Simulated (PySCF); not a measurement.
C₃H₃BO₃, SMILES C=C1OB(O)C1=O.

Geometry optimised at PBE0-D3(BJ)/def2-SVP. The structure was generated by enumeration, and PubChem lists no compound with its InChIKey, so it may never have been made. One conformer was computed; it need not be the lowest.

These are HF/def2-TZVP in PySCF values and carry that method's errors.

Isolated molecule, no solvent.

The total energy comes out as -364.80832 hartree and the point group is Cs. The highest occupied level is -10.23 eV and the lowest empty level is 1.45 eV. The orbital gap is 11.68 eV and the dipole moment is 0.84 D. The quadrupole, principal values (traceless, Buckingham form, about the centre of nuclear charge) is -16.52, 0.26, 16.25 D·Å and the mean static polarisability comes out as 52.5 bohr³ (7.78 Å³). The polarisability, principal values is 32.2, 51.3, 74.0 bohr³.
